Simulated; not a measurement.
# Core levels in a random alloy: Al20Rh7 (Rh on 26 % of the Al sites, one arrangement), part 2 of 2

What do XPS lines of Al20Rh7 (Rh on 26 % of the Al sites, one arrangement) look like, site by site?

DFT, PBE, plane-wave PAW, default files, scalar-relativistic.

So far. Step 2 (Valence states): The largest force component on a free atom is 0.029 eV/Å, so the atoms are at rest for these settings too. At the Fermi level the DOS is 8.97 states/eV a cell, and on the broadened curves Al 3p holds 45 % of the total there.

### 3. Core holes

XPS shifts tell sites apart. Each chosen atom gets a core hole in a self-consistent pass of its own.

Contents of input.yaml:

```yaml
crystal:
  lattice:
    - [0.0, 5.9843316114, 5.9843316114]
    - [5.9843316114, 0.0, 5.9843316114]
    - [5.9843316114, 5.9843316114, 0.0]
  atoms:
    - { symbol: Al, position: [0.0067601612, -0.0123795558, 0.0089925083] }
    - { symbol: Al, position: [0.083965371, -0.0339483974, 0.3195896245] }
    - { symbol: Al, position: [-0.0032235793, 0.0017155193, 0.6732805978] }
    - { symbol: Al, position: [0.0146694342, 0.3158516425, -0.0018778266] }
    - { symbol: Rh_h, position: [-0.0261059601, 0.3006059398, 0.3551490498] }
    - { symbol: Al, position: [-0.0070077816, 0.3534092065, 0.6406108224] }
    - { symbol: Al, position: [-0.0070553953, 0.6294424525, 0.0770148149] }
    - { symbol: Rh, position: [-0.0178274744, 0.6976503958, 0.3535244216] }
    - { symbol: Al, position: [0.0012841772, 0.6607524006, 0.6687953336] }
    - { symbol: Rh, position: [0.3377563747, -0.0092079123, -0.0171883114] }
    - { symbol: Rh, position: [0.3510353394, 0.0299707045, 0.3419839228] }
    - { symbol: Al, position: [0.3248818863, 0.0296900019, 0.6649819767] }
    - { symbol: Al, position: [0.3282829305, 0.3092897898, 0.0069457286] }
    - { symbol: Al_h, position: [0.3040379006, 0.3584920818, 0.3282623017] }
    - { symbol: Rh_h, position: [0.3133167768, 0.3562302292, 0.6821942455] }
    - { symbol: Al_h, position: [0.339515722, 0.6715219665, -0.0116091851] }
    - { symbol: Rh_h, position: [0.3679701481, 0.6314576553, 0.2962077835] }
    - { symbol: Al, position: [0.3396420614, 0.6872608542, 0.5951444677] }
    - { symbol: Al, position: [0.6431998443, -0.0176890276, 0.0328820085] }
    - { symbol: Al, position: [0.6738755058, -0.0032455897, 0.3358895013] }
    - { symbol: Al, position: [0.6416096371, 0.0164554039, 0.6816122543] }
    - { symbol: Al_h, position: [0.6790285572, 0.3288808382, -0.0153493807] }
    - { symbol: Al, position: [0.6595062881, 0.3368809212, 0.3393921598] }
    - { symbol: Al, position: [0.6535535468, 0.3499803719, 0.6539136692] }
    - { symbol: Al, position: [0.6643016036, 0.6684946747, 0.0072109962] }
    - { symbol: Rh, position: [0.667239119, 0.6675126243, 0.3361764121] }
    - { symbol: Al, position: [0.6657878055, 0.6749248083, 0.646270103] }
kpoints:
  mp_grid: { grid: [4, 4, 4] }
scf:
  occupations: { method: fermi_dirac, width: 0.08 }
  n_extra_bands: 27
hamiltonian:
  xc: pbe
  pseudopotentials: { kind: paw }
output:
  forces: true
  core_levels:
    shells: { Al_h: "2p", Rh_h: "3d" }
    counted_from: fermi_level
    add_spin: false
```

Run with:

```bash
dft run input.yaml --threads 8 --pin off --max-ram 23552MiB --backend cpu --events-out ev --progress --plain --runs-dir out
```

Numbers of over 12 decimals in the logs are rounded to 6 here.

The program printed:

```text
[...]
Crystal: 27 atoms, lattice volume = 428.624 Å³
Basis set: ecut = 420 eV, 8363 PW (Γ), exchange–correlation on 120×120×120 points (8 copies of the dense FFT grid, shifted against one another)
Bands: 117, of which v1, the nominal top of the filled ones, is band 90 counted from 1 (89 counted from 0)
Symmetry: 1 space group operations
[...]
k-points: 36 of 64 (time reversal used)
[...]
SCF iter   1: F=—  HF=-55582.880823 eV  |F-HF|=—  |Δ(HF+E_count)|=         —  Δρ=4.41e-3  dr2=8.33e-2  ethr=1.77e-3  ⟨swp⟩=6.2  Hψ=16792  notcnv=0  defer=117
[...]
SCF iter   7: F=-55582.876475 eV  HF=-55582.876475 eV  |F-HF|=1.53e-8  |Δ(HF+E_count)|=   2.16e-8  Δρ=2.61e-6  dr2=2.66e-8  ethr=5.59e-11  ⟨swp⟩=10.1  Hψ=15756  notcnv=0
SCF 1 converged in 7 iterations: F = -55582.876475 eV  dr2 = 2.66e-8
[...]
── core hole 1/6: 3d of Rh_h 4 ──
── 3d of Rh_h 4: 306.654 eV over the cell without the hole, in 10 iterations ──
── core hole 2/6: 2p of Al_h 13 ──
── 2p of Al_h 13: 72.964 eV over the cell without the hole, in 10 iterations ──
── core hole 3/6: 3d of Rh_h 14 ──
── 3d of Rh_h 14: 306.707 eV over the cell without the hole, in 10 iterations ──
── core hole 4/6: 2p of Al_h 15 ──
── 2p of Al_h 15: 72.872 eV over the cell without the hole, in 10 iterations ──
── core hole 5/6: 3d of Rh_h 16 ──
── 3d of Rh_h 16: 306.573 eV over the cell without the hole, in 10 iterations ──
── core hole 6/6: 2p of Al_h 21 ──
── 2p of Al_h 21: 72.970 eV over the cell without the hole, in 10 iterations ──
SCF converged after 7 iterations
Free energy (F): -55582.876475 eV
[...]
Internal energy: -55582.686460 eV  (E = F + TS)
E sigma→0 (E₀):  -55582.781467 eV
Entropy (-TS):   -0.190015 eV (-7.038 meV/atom)
Fermi energy:    10.904352 eV
[...]
--- Forces (eV/Å), atoms counted from 1 ---
  atom   1  Al      -0.01331765    -0.00396786     0.01165617
  atom   2  Al      -0.01028821     0.01118856     0.00647943
  atom   3  Al      -0.00604737    -0.00992271    -0.00363966
  atom   4  Al      -0.00239488    -0.00975167    -0.00404319
  atom   5  Rh_h    -0.01877373     0.00579107     0.00751753
  atom   6  Al      -0.00266989     0.00636658     0.00496260
  atom   7  Al       0.02876537    -0.00861311    -0.01595037
  atom   8  Rh      -0.01000585    -0.01919073     0.00441184
  atom   9  Al       0.01270301     0.00779176     0.00160457
  atom  10  Rh       0.02478900    -0.00561548    -0.02540060
  atom  11  Rh      -0.00504299    -0.00340764    -0.02738587
  atom  12  Al       0.00341823    -0.00754156     0.01662081
  atom  13  Al       0.00548712    -0.00331766     0.00435877
  atom  14  Al_h    -0.00750886     0.00593672     0.00120810
  atom  15  Rh_h     0.00944759     0.01800449     0.00887404
  atom  16  Al_h    -0.00686836     0.01011309    -0.01018732
  atom  17  Rh_h     0.01366874    -0.00965049    -0.01155807
  atom  18  Al      -0.01057910     0.00432731     0.00164438
  atom  19  Al       0.00234130     0.00799410    -0.00108018
  atom  20  Al       0.00489660    -0.01660066     0.00865177
  atom  21  Al       0.00863984     0.00817210     0.00268114
  atom  22  Al_h    -0.00883048    -0.00791010    -0.00818801
  atom  23  Al       0.01207674     0.00446754    -0.00745935
  atom  24  Al      -0.00075468     0.00537871    -0.00121742
  atom  25  Al      -0.01949104     0.01389144     0.02926982
  atom  26  Rh      -0.01988721    -0.00635204     0.01257886
  atom  27  Al       0.01629180     0.00240000    -0.00643073
  max |Σ_I F_I| component: 6.50e-5 eV/Å
--- Band table (eV; the first three rows and the last of 36) ---
  k-point 0: bands = [... 86 lower, 10.5538, 10.6726, 10.7711, 11.0127, 11.2094, 11.3918, 11.6225, 11.9584, ... 23 higher]
  k-point 1: bands = [... 86 lower, 10.4239, 10.5161, 10.7679, 10.8717, 11.1467, 11.4698, 11.5669, 11.7847, ... 23 higher]
  k-point 2: bands = [... 86 lower, 10.2209, 10.4417, 10.4992, 10.6639, 10.9732, 11.1861, 11.4526, 11.7683, ... 23 higher]
  k-point 35: bands = [... 86 lower, 10.4412, 10.4568, 10.5852, 10.7601, 10.9578, 11.0475, 11.2330, 11.3830, ... 23 higher]
--- Core levels from the Fermi level (as output.core_levels.counted_from types it; a hole's nearest image at 8.5 Å) ---
  the holes have no spin, as output.core_levels.add_spin types it
  atom         alike  shell      binding/eV   shift/eV difference/eV images/eV   SCF
  Rh_h 4           1     3d         306.654     +0.000       306.654         –    10
  Al_h 13          1     2p          72.964     +0.000        72.964         –    10
  Rh_h 14          1     3d         306.707     +0.053       306.707         –    10
  Al_h 15          1     2p          72.872     -0.092        72.872         –    10
  Rh_h 16          1     3d         306.573     -0.081       306.573         –    10
  Al_h 21          1     2p          72.970     +0.006        72.970         –    10
  the dataset of Rh_h with a 3d hole: scattering error 0.003 eV; free atom: scalar-relativistic, large and small components
  the two lines of Rh_h's 3d: 3d3/2 +2.836 eV and 3d5/2 -1.890 eV off its levels, 2 : 3 in strength
  the dataset of Al_h with a 2p hole: scattering error 0.001 eV (0.004 eV in the local channel); free atom: scalar-relativistic, large and small components
  the two lines of Al_h's 2p: 2p1/2 +0.276 eV and 2p3/2 -0.138 eV off its levels, 1 : 2 in strength
```

Wall time 4.8 min (8 threads of Arm Neoverse V1, shared host); peak memory 3 GiB; 37 min of CPU time.

Levels are total-energy differences with one electron taken from the core. The electron goes to the Fermi level, so the difference is a binding energy from E_F. The hole's nearest image is 8.5 Å away, and the holes carry no spin, so absolute levels are rough.

```csv
atom,region,shell,level (eV),shift (eV),j lines (eV),doubts
Rh5,-,3d,306.65,+0.08,309.49 / 304.76,-
Al14,-,2p,72.96,-0.01,73.24 / 72.83,-
Rh15,-,3d,306.71,+0.13,309.54 / 304.82,-
Al16,-,2p,72.87,-0.10,73.15 / 72.73,-
Rh17,-,3d,306.57,+0.00,309.41 / 304.68,-
Al22,-,2p,72.97,+0.00,73.25 / 72.83,-
```

Levels of p, d and f shells are means over their two j lines, weighted by degeneracy; the splitting comes from the atom's own solve. Shifts count from the last listed atom of each element.

The Rh 3d lines of the listed atoms alone (other atoms of the cell aren't counted), as Gaussians 0.5 eV wide, no depth weighting. Table of intensity by Rh 3d level; read off at these points:

Rh 3d level (eV), intensity (%) and a bar:
```
   303.80          0 
   304.00          0 
   304.20          4 #
   304.40         27 ########
   304.60         78 #######################
   304.76        100 ##############################
   304.80         98 #############################
   305.00         54 ################
   305.20         13 ####
   305.40          1 
   305.60          0 
   305.80          0 
   306.00          0 
   306.20          0 
   306.40          0 
   306.60          0 
   306.80          0 
   307.00          0 
   307.20          0 
   307.40          0 
   307.60          0 
   307.80          0 
   308.00          0 
   308.20          0 
   308.40          0 
   308.60          0 
   308.80          1 
   309.00          6 ##
   309.20         29 #########
   309.40         62 ###################
   309.50         66 ####################
   309.60         58 #################
   309.80         23 #######
   310.00          4 #
   310.20          0 
   310.40          0
```

The Al 2p lines of the listed atoms alone (other atoms of the cell aren't counted), as Gaussians 0.5 eV wide, no depth weighting. Table of intensity by Al 2p level; read off at these points:

Al 2p level (eV), intensity (%) and a bar:
```
    71.80          0 
    71.90          0 
    72.00          0 
    72.10          1 
    72.20          2 #
    72.30          7 ##
    72.40         17 #####
    72.50         36 ###########
    72.60         61 ##################
    72.70         85 ##########################
    72.80         99 ##############################
    72.84        100 ##############################
    72.90         98 #############################
    73.00         87 ##########################
    73.10         74 ######################
    73.20         62 ###################
    73.30         48 ##############
    73.40         33 ##########
    73.50         19 ######
    73.60          9 ###
    73.70          4 #
    73.80          1 
    73.90          0 
    74.00          0 
    74.10          0
```

### 4. Outcome

| Item | Value |
| --- | --- |
| spread of the Rh level over the listed sites | 0.13 eV |
| spread of the Al level over the listed sites | 0.10 eV |
| strongest listed peak within 13 eV of the zero, at 1486.7 eV | 3.0 eV binding, mostly Rh 4d |
| strongest listed peak within 13 eV of the zero, at 21.2 eV | 3.0 eV binding, mostly Rh 4d |
| Rh 4d centre of the filled part | -2.77 eV (8.5 states an atom) |

**Reading.** Over the listed sites the core levels spread as follows: Rh 0.13 eV and Al 0.10 eV. At 21.2 eV the valence spectrum has its highest listed peaks within 10.8 eV at 1.6 eV (Rh 4d) and 3.0 eV (Rh 4d). At 1486.7 eV the valence spectrum has its highest listed peaks within 11.8 eV at 1.6 eV (Rh 4d) and 3.0 eV (Rh 4d). The shell named is the one with most of the intensity, cross sections included, not always the one with most states there. In the main run, from 1486.7 eV towards hard X-rays the Al 3s share grows by 18 points, as its cross section falls more slowly with photon energy than those of the shells it gains on. Shifts mix charge transfer, volume and screening, so their sign doesn't give the direction of charge flow by itself.

[Logs are printed without paths, hosts, clocks, repeated set-up lines and the standing remarks that a program may print on its own settings, such as how far it seeks lower states.]

[Hosts, paths, dates, database ids (printed as entryN), source tags and the programs' standing remarks are cut or masked in the printed files.]

[Maps of the electrostatic potential energy from the program leave out the sawtooth potential of an applied field or a dipole correction, so their vacuum need not be flat; work functions include it.]
